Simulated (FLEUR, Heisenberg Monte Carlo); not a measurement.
# 1 ML Fe on Os(0001), hcp site, 2 substrate layers: from one collinear state to anisotropy, exchange couplings and Dzyaloshinskii–Moriya interaction, part 2 of 2

One state of 1 ML Fe on Os(0001), hcp site, 2 substrate layers is converged without symmetry. Force theorems then give its anisotropy, exchange couplings and Dzyaloshinskii–Moriya interaction.

FLEUR MaX-R8.1; LDA (VWN); all-electron FLAPW film, Dirac cores, scalar-relativistic bands.

So far. Step 2 (Reference state): After 42 cycles the largest moment stands at 2.45 μB.

**4. Cone spirals**

Level of this step: LDA (VWN); all-electron FLAPW film, Dirac cores, scalar-relativistic bands, cone spirals by the force theorem (FLEUR).

A narrow cone is a small rotation, for which the force theorem holds; spirals of any q fit in this cell.

All spins tilt by 20° and precess with wavevector q. The points are the irreducible ones of a 6×6×1 mesh. The k list spirals (kpts.xml, not shown) is a Γ-centred 12×12×1 mesh.

Input file inp.xml:

```
<?xml version="1.0" encoding="UTF-8" standalone="no"?>
<fleurInput fleurInputVersion="0.39">
   <comment>
      FeOs2
   </comment>
   <calculationSetup>
      <cutoffs Kmax="3.6" Gmax="10.8" GmaxXC="10.8" numbands="0"/>
      <scfLoop itmax="1" minDistance="0.00002" maxIterBroyd="15" imix="Anderson" alpha="0.03" precondParam="0.0" spinf="2.0" sdNocoIR="T"/>
      <coreElectrons ctail="F" frcor="F" kcrel="1" coretail_lmax="0"/>
      <xcFunctional name="vwn" relativisticCorrections="F"/>
      <magnetism jspins="2" l_noco="T" l_ss="T">
         <qss>0.0 0.0 0.0</qss>
         <mtNocoParams l_mperp="F" l_mtNocoPot="F" l_relaxSQA="F" mag_mixing_scheme="0" mix_RelaxWeightOffD="1.0" l_constrained="F" mix_constr="1.0"/>
         <sourceFreeMag l_sourceFree="F" l_scaleMag="F" mag_scale="1.0"/>
      </magnetism>
      <soc l_soc="F" theta="0.0" phi="0.0" spav="F"/>
      <expertModes spex="0" secvar="F"/>
      <geometryOptimization l_f="F" forcealpha="1.0" forcemix="BFGS" epsdisp="0.00001" epsforce="0.00001"/>
      <ldaU l_linMix="F" mixParam="0.05" spinf="1.0"/>
   </calculationSetup>
   <cell>
      <bzIntegration valenceElectrons="44.0" mode="hist" fermiSmearingEnergy="0.00183747">
         <kPointListSelection listName="spirals"/>
         <xi:include xmlns:xi="http://www.w3.org/2001/XInclude" href="kpts.xml"> </xi:include>
      </bzIntegration>
      <xi:include xmlns:xi="http://www.w3.org/2001/XInclude" href="sym.xml"> </xi:include>
      <filmLattice scale="1.0" dVac="13.57" dTilda="16.07">
         <bravaisMatrixFilm>
            <row-1>    5.1667001356448914     0.0000000143052268</row-1>
            <row-2>   -2.5833500802096001     4.4744935640505812</row-2>
         </bravaisMatrixFilm>
         <vacuumEnergyParameters vacuum="1" spinUp="-.25" spinDown="-.25"/>
         <vacuumEnergyParameters vacuum="2" spinUp="-.25" spinDown="-.25"/>
      </filmLattice>
   </cell>
   <atomSpecies>
      <species name="Osmium (Os)" element="Os" atomicNumber="76">
         <mtSphere radius="2.36" gridPoints="781" logIncrement="0.017"/>
         <atomicCutoffs lmax="6" lnonsphr="6"/>
         <electronConfig flipSpins="F">
            <coreConfig>(1s1/2) (2s1/2) (2p1/2) (2p3/2) (3s1/2) (3p1/2) (3p3/2) (4s1/2) (3d3/2) (3d5/2) (4p1/2) (4p3/2) (5s1/2) (4d3/2) (4d5/2) (4f5/2) (4f7/2)</coreConfig>
            <valenceConfig>(5p1/2) (5p3/2) (6s1/2) (5d3/2) (5d5/2)</valenceConfig>
            <stateOccupation state="(5d3/2)" spinUp="1.200000" spinDown="1.200000"/>
            <stateOccupation state="(5d5/2)" spinUp="1.800000" spinDown="1.800000"/>
         </electronConfig>
         <energyParameters s="6" p="6" d="5" f="5"/>
         <lo type="SCLO" l="1" n="5" eDeriv="0"/>
      </species>
      <species name="Iron (Fe) 2.800" element="Fe" atomicNumber="26">
         <mtSphere radius="2.36" gridPoints="781" logIncrement="0.016"/>
         <atomicCutoffs lmax="6" lnonsphr="6"/>
         <electronConfig flipSpins="F">
            <coreConfig>(1s1/2) (2s1/2) (2p1/2) (2p3/2)</coreConfig>
            <valenceConfig>(3s1/2) (3p1/2) (3p3/2) (4s1/2) (3d3/2) (3d5/2)</valenceConfig>
            <stateOccupation state="(3d3/2)" spinUp="1.4" spinDown="1.0"/>
            <stateOccupation state="(3d5/2)" spinUp="3.0" spinDown="0.6"/>
         </electronConfig>
         <energyParameters s="4" p="4" d="3" f="4"/>
         <lo type="SCLO" l="0" n="3" eDeriv="0"/>
         <lo type="SCLO" l="1" n="3" eDeriv="0"/>
      </species>
   </atomSpecies>
   <atomGroups>
      <atomGroup species="Osmium (Os)">
         <filmPos label="                   1">.0000000000 .0000000000 -4.0248770011</filmPos>
         <force calculate="T" relaxXYZ="TTT"/>
         <nocoParams  alpha="0.0" beta="0.3490659"/>
      </atomGroup>
      <atomGroup species="Osmium (Os)">
         <filmPos label="                   2">-1.000/3.000 1.000/3.000 .0566242566</filmPos>
         <force calculate="T" relaxXYZ="TTT"/>
         <nocoParams  alpha="0.0" beta="0.3490659"/>
      </atomGroup>
      <atomGroup species="Iron (Fe) 2.800">
         <filmPos label="                   3">.0000000000 .0000000000 4.0248770011</filmPos>
         <force calculate="T" relaxXYZ="TTT"/>
         <nocoParams  alpha="0.0" beta="0.3490659"/>
      </atomGroup>
   </atomGroups>
   <output dos="F" band="F" slice="F">
      <bandDOS minEnergy="-.5*Htr" maxEnergy="0.5*Htr" sigma="0.015" storeEVData="T"/>
      <plotting iplot="0" polar="F">
         <plot TwoD="T" vec1="  1.0  0.0  0.0" vec2="  0.0  1.0  0.0" vec3="  0.0  0.0  1.0" zero="  0.0  0.0 -0.5" file="plot"/>
      </plotting>
      <moessbauerParams electricFieldGradient="F" isomerShift="F" coreHyperfine="F" valenceHyperfine="F"/>
   </output>
   <forceTheorem>
      <spinSpiralDispersion>
         <q>0.00000000 0.00000000 0.00000000</q>
         <q>0.00000000 0.16666667 0.00000000</q>
         <q>0.00000000 0.33333333 0.00000000</q>
         <q>0.00000000 0.50000000 0.00000000</q>
         <q>0.16666667 0.16666667 0.00000000</q>
         <q>0.16666667 0.33333333 0.00000000</q>
         <q>0.33333333 0.33333333 0.00000000</q>
      </spinSpiralDispersion>
   </forceTheorem>
</fleurInput>
```

Launch:

```bash
$ OMP_NUM_THREADS=1 mpirun -n 4 fleur_MPI -warn_only > fleur.log
```

What it wrote:

```text
[banner, memory and clock lines left out]
Welcome to FLEUR        (www.flapw.de)
      MaX-Release 8.1          (www.max-centre.eu)
 qss = 0 ; not a spin-spiral!

 ========== k-point set info ==========
 Selected k-point list: spirals
 k-point list type: mesh
 0 x 0 x 0
 Number of k points: 144

 [... set-up left out ...]
 ********************************************************************
 Run finished successfully
 Stop message:
   Forcetheorem:SpinSpiralDispersion
 ********************************************************************

--- out.xml (force theorem) ---
<Forcetheorem_SSDISP qvectors="7" units="Htr">
            <Entry q="1" ev-sum="-48.6426316"/>
            <Entry q="2" ev-sum="-48.6427130"/>
            <Entry q="3" ev-sum="-48.6428377"/>
            <Entry q="4" ev-sum="-48.6428577"/>
            <Entry q="5" ev-sum="-48.6427439"/>
            <Entry q="6" ev-sum="-48.6428277"/>
            <Entry q="7" ev-sum="-48.6428716"/>
         </Forcetheorem_SSDISP>
```

Wall time 60 s (4 MPI ranks of Intel Xeon Platinum 8559C (Emerald Rapids), shared host); peak memory 0.7 GiB.

Spiral energies, by row:

```tsv
q1	q2	q3	band energy less that at q = 0 (meV a cell)
0	0	0	0
0	0.1667	0	-2.215
0	0.3333	0	-5.608
0	0.5	0	-6.152
0.1667	0.1667	0	-3.056
0.1667	0.3333	0	-5.336
0.3333	0.3333	0	-6.531
```

**5. Couplings in real space**

Energy differences over sin² of the cone give J(q); symmetry fills the mesh, and a Fourier sum gives the pairs.

J by shell of neighbours. Convention: E = -sum over ordered pairs of J e_i.e_j, unit vectors; induced moments turn with the spiral.

```tsv
from	to	distance (Å)	count	J (meV)
Fe3	Fe	2.73	6	-5.25
Fe3	Fe	4.74	6	-0.746
Fe3	Fe	5.47	6	0.655
Fe3	Fe	7.23	12	-0.804
```

Pairs that symmetry makes alike are averaged. Farther pairs are folded with their periodic images: they enter the temperatures but not the table.

Derived from these couplings:

```
distance up to which pairs are told from their periodic images                      : 8.202 Å
largest imaginary part left by the Fourier sum                                      : 1.09e-15 meV
wavevector of the mean-field order                                                  : 0.3333, 0.3333, 0 reciprocal lattice
energy of the cheapest spiral on the q mesh, over sin² of its cone, a magnetic atom : -55.83 meV
its wavevector                                                                      : 0.3333, 0.3333, 0 reciprocal lattice
ordering temperature, mean field                                                    : 136.5 K
```

**6. Monte Carlo**

Classical unit spins on 24×24×1 cells (576 spins), 42 couplings a spin. Heat-bath moves, cooled from random spins, 300 sweeps to settle and 800 measured at each temperature, averaged over 4 runs.

The job ended after 6.2 s (4 threads).

```tsv
T (K)	net moment	heat capacity (k_B a spin)
20.5	0.01	1.18
27.3	0.01	1.13
34.1	0.01	1.15
40.9	0.01	1.38
47.8	0.01	1.79
54.6	0.01	2.02
61.4	0.01	1.90
68.2	0.02	0.88
75.1	0.02	0.75
81.9	0.02	0.61
88.7	0.02	0.58
95.5	0.02	0.51
102	0.02	0.47
109	0.02	0.43
116	0.02	0.42
123	0.02	0.40
130	0.02	0.34
136	0.02	0.33
143	0.02	0.31
```

The cooled spins do not end in the run's own pattern, so only the heat capacity marks where order grows.

**7. Dzyaloshinskii–Moriya interaction**

Without an inversion centre the two senses of rotation can differ in energy; q and −q test that.

Flat spirals are solved without spin–orbit coupling, which is then added to first order for three rotation axes. The k list dmi (kpts.xml, not shown) is a Γ-centred 20×20×1 mesh.

Edit inp.xml of step 4 so:

```diff
@@ -15,3 +15,3 @@
       </magnetism>
-      <soc l_soc="F" theta="0.0" phi="0.0" spav="F"/>
+      <soc l_soc="F" theta="0.0" phi="0.0" spav="T"/>
       <expertModes spex="0" secvar="F"/>
@@ -22,3 +22,3 @@
       <bzIntegration valenceElectrons="44.0" mode="hist" fermiSmearingEnergy="0.00183747">
-         <kPointListSelection listName="spirals"/>
+         <kPointListSelection listName="dmi"/>
          <xi:include xmlns:xi="http://www.w3.org/2001/XInclude" href="kpts.xml"> </xi:include>
@@ -66,3 +66,3 @@
          <force calculate="T" relaxXYZ="TTT"/>
-         <nocoParams  alpha="0.0" beta="0.3490659"/>
+         <nocoParams  alpha="0.0" beta="1.5707963"/>
       </atomGroup>
@@ -71,3 +71,3 @@
          <force calculate="T" relaxXYZ="TTT"/>
-         <nocoParams  alpha="0.0" beta="0.3490659"/>
+         <nocoParams  alpha="0.0" beta="1.5707963"/>
       </atomGroup>
@@ -76,3 +76,3 @@
          <force calculate="T" relaxXYZ="TTT"/>
-         <nocoParams  alpha="0.0" beta="0.3490659"/>
+         <nocoParams  alpha="0.0" beta="1.5707963"/>
       </atomGroup>
@@ -87,11 +87,15 @@
    <forceTheorem>
-      <spinSpiralDispersion>
+      <DMI theta="0.0 1.5707963 1.5707963" phi="0.0 0.0 1.5707963">
+      <qVectors>
          <q>0.00000000 0.00000000 0.00000000</q>
-         <q>0.00000000 0.16666667 0.00000000</q>
-         <q>0.00000000 0.33333333 0.00000000</q>
-         <q>0.00000000 0.50000000 0.00000000</q>
-         <q>0.16666667 0.16666667 0.00000000</q>
-         <q>0.16666667 0.33333333 0.00000000</q>
-         <q>0.33333333 0.33333333 0.00000000</q>
-      </spinSpiralDispersion>
+         <q>0.16666667 -0.00000000 0.00000000</q>
+         <q>-0.16666667 0.00000000 -0.00000000</q>
+         <q>0.33333334 -0.00000000 0.00000000</q>
+         <q>0.50000000 -0.00000001 0.00000000</q>
+         <q>0.44444445 0.11111110 0.00000000</q>
+         <q>0.38888889 0.22222221 0.00000000</q>
+         <q>0.33333334 0.33333332 0.00000000</q>
+         <q>0.22222222 0.22222222 0.00000000</q>
+      </qVectors>
+      </DMI>
    </forceTheorem>
```

What it wrote:

```text
[banner, memory and clock lines left out]
Welcome to FLEUR        (www.flapw.de)
      MaX-Release 8.1          (www.max-centre.eu)
 qss = 0 ; not a spin-spiral!

 ========== k-point set info ==========
 Selected k-point list: dmi
 k-point list type: mesh
 0 x 0 x 0
 Number of k points: 400

 [... set-up left out ...]
 ********************************************************************
 Run finished successfully
 Stop message:
   Forcetheorem DMI
 ********************************************************************

--- out.xml (force theorem) ---
<Forcetheorem_DMI qPoints="9" ef="1" Angles="3" units="Htr">
            <Entry q="1" ef-shift="0.00000" ev-sum="-48.64226922"/>
            <allAtoms q="1" ef-shift="0.00000" theta="0.00000000" phi="3.14159265" H_so="0.00000000"/>
            <allAtoms q="1" ef-shift="0.00000" theta="-1.57079630" phi="3.14159265" H_so="0.00000000"/>
            <allAtoms q="1" ef-shift="0.00000" theta="-1.57079630" phi="4.71238895" H_so="0.00000000"/>
            <Entry q="2" ef-shift="0.00000" ev-sum="-48.64323397"/>
            <allAtoms q="2" ef-shift="0.00000" theta="0.00000000" phi="3.14159265" H_so="0.00000000"/>
            <allAtoms q="2" ef-shift="0.00000" theta="-1.57079630" phi="3.14159265" H_so="0.00013301"/>
            <allAtoms q="2" ef-shift="0.00000" theta="-1.57079630" phi="4.71238895" H_so="-0.00023038"/>
            <Entry q="3" ef-shift="0.00000" ev-sum="-48.64323397"/>
            <allAtoms q="3" ef-shift="0.00000" theta="0.00000000" phi="3.14159265" H_so="0.00000000"/>
            <allAtoms q="3" ef-shift="0.00000" theta="-1.57079630" phi="3.14159265" H_so="-0.00013301"/>
            <allAtoms q="3" ef-shift="0.00000" theta="-1.57079630" phi="4.71238895" H_so="0.00023038"/>
            <Entry q="4" ef-shift="0.00000" ev-sum="-48.64517039"/>
            <allAtoms q="4" ef-shift="0.00000" theta="0.00000000" phi="3.14159265" H_so="0.00000000"/>
            <allAtoms q="4" ef-shift="0.00000" theta="-1.57079630" phi="3.14159265" H_so="0.00012718"/>
            <allAtoms q="4" ef-shift="0.00000" theta="-1.57079630" phi="4.71238895" H_so="-0.00022029"/>
            <Entry q="5" ef-shift="0.00000" ev-sum="-48.64566101"/>
            <allAtoms q="5" ef-shift="0.00000" theta="0.00000000" phi="3.14159265" H_so="0.00000000"/>
            <allAtoms q="5" ef-shift="0.00000" theta="-1.57079630" phi="3.14159265" H_so="-0.00000715"/>
            <allAtoms q="5" ef-shift="0.00000" theta="-1.57079630" phi="4.71238895" H_so="0.00001238"/>
            <Entry q="6" ef-shift="0.00000" ev-sum="-48.64567203"/>
            <allAtoms q="6" ef-shift="0.00000" theta="0.00000000" phi="3.14159265" H_so="-0.00006033"/>
            <allAtoms q="6" ef-shift="0.00000" theta="-1.57079630" phi="3.14159265" H_so="0.00008105"/>
            <allAtoms q="6" ef-shift="0.00000" theta="-1.57079630" phi="4.71238895" H_so="0.00005771"/>
            <Entry q="7" ef-shift="0.00000" ev-sum="-48.64589619"/>
            <allAtoms q="7" ef-shift="0.00000" theta="0.00000000" phi="3.14159265" H_so="-0.00003172"/>
            <allAtoms q="7" ef-shift="0.00000" theta="-1.57079630" phi="3.14159265" H_so="0.00007405"/>
            <allAtoms q="7" ef-shift="0.00000" theta="-1.57079630" phi="4.71238895" H_so="0.00004415"/>
            <Entry q="8" ef-shift="0.00000" ev-sum="-48.64615383"/>
            <allAtoms q="8" ef-shift="0.00000" theta="0.00000000" phi="3.14159265" H_so="-0.00003280"/>
            <allAtoms q="8" ef-shift="0.00000" theta="-1.57079630" phi="3.14159265" H_so="0.00000454"/>
            <allAtoms q="8" ef-shift="0.00000" theta="-1.57079630" phi="4.71238895" H_so="-0.00000262"/>
            <Entry q="9" ef-shift="0.00000" ev-sum="-48.64534579"/>
            <allAtoms q="9" ef-shift="0.00000" theta="0.00000000" phi="3.14159265" H_so="-0.00001735"/>
            <allAtoms q="9" ef-shift="0.00000" theta="-1.57079630" phi="3.14159265" H_so="0.00022165"/>
            <allAtoms q="9" ef-shift="0.00000" theta="-1.57079630" phi="4.71238895" H_so="-0.00012797"/>
         </Forcetheorem_DMI>
```

Elapsed: 3.9 min, on 4 MPI ranks; peak memory 1.1 GiB.

First order in the spin-orbit coupling, flat spirals. Spin orbit energy of spirals, by row:

```tsv
q1	q2	q3	qx (Å⁻¹)	qy	qz	rotation axis z (meV a cell)	axis x	axis y
0	0	0	0	0	0	0	0	0
0.1667	0	0	0.383	0.2211	0	0	3.619	-6.269
-0.1667	0	0	-0.383	-0.2211	0	0	-3.619	6.269
0.3333	0	0	0.766	0.4423	0	0	3.461	-5.994
0.5	0	0	1.149	0.6634	0	0	-0.1946	0.3369
0.4444	0.1111	0	1.021	0.8845	0	-1.642	2.205	1.57
0.3889	0.2222	0	0.8937	1.106	0	-0.8631	2.015	1.201
0.3333	0.3333	0	0.766	1.327	0	-0.8925	0.1235	-0.07129
0.2222	0.2222	0	0.5107	0.8845	0	-0.4721	6.031	-3.482
```

Parts of the atoms at the smallest wavevector:

```tsv
atom	rotation axis z (meV)	axis x	axis y
Os1	0	-1.45	2.511
Os2	0	4.733	-8.197
Fe3	0	0.3363	-0.5826
```

**8. Results**

| Quantity | Value |
| --- | --- |
| reference state, unstable against spirals | ferromagnetic, with opposed induced moments |
| largest sphere moment | 2.45 μB |
| easy direction of those tried | the plane normal to z |
| energy along x less z, force theorem | -0.237 meV a primitive cell |
| J, nearest shell (E = −Σ J e·e, ordered pairs) | -5.25 meV |
| ordering temperature, mean field | 136 K |
| heat-capacity peak in Monte Carlo, interpolated | 54.1 K |
| largest chiral energy (length of the three axes' vector) | 7.24 meV a cell |
| chiral energy over \|q\| at the smallest q, (0.383, 0.221, 0) 1/Å | 16.4 meV Å a cell, for the axis (0.5, -0.87, 0) |

What this shows: By the force theorem the moments prefer the plane normal to z, with no direction in it resolved; shape anisotropy is not in it, and in a film it favours the plane. It is not shown converged in the mesh. It belongs to the typed state, which is not the lowest. A rotation at q = (0.333, 0.333, 0) lowers the energy, so by its own couplings the state is not the lowest. The couplings rotate rigid moments in a frozen potential; induced moments turn with the spiral and are folded in. Far couplings hang on the mesh, in metals near ones too. Monte Carlo puts the peak at 0.40 of the mean-field temperature; besides fluctuations, rival orders and the fit of the order to the finite box enter that ratio. On cooling the model does not settle into the pattern of the DFT state; its strongest order lies at q = (0.333, 0.333, 0). Isotropic couplings in two dimensions do not order above 0 K (Mermin–Wagner): the mean-field value is only a scale of the couplings, and the Monte Carlo peak marks a crossover of the finite box. Rows at the zone's boundary need not be chiral and are not counted. At the smallest wavevector the energy changes sign with q, so one sense of rotation is favoured there. One point gives no true slope, and the favoured sense can change along the path. Signs follow the program's convention and were not checked against another code. At that wavevector the atoms with little moment give -5.69 meV of the -6.27 meV for the rotation axis y; single atoms give up to 8.20 meV, and the mesh was not tested. The state was typed, and no other order was converged beside it, so it need not be the ground state. A substrate of 2 unrelaxed layers is a model; thickness and relaxation can move these numbers.

[Logs and program files are shortened in this print: banners, set-up blocks, solver, clock and traceback lines can be left out without a mark of their own.]

[Logs are printed without paths, hosts, clocks, repeated set-up lines and the standing remarks that a program may print on its own settings, such as how far it seeks lower states.]

[Hosts, paths, dates, database ids (printed as entryN), source tags and the programs' standing remarks are cut or masked in the printed files.]

[Where a cell is said to come from a database of computed structures, the database is the Materials Project.]
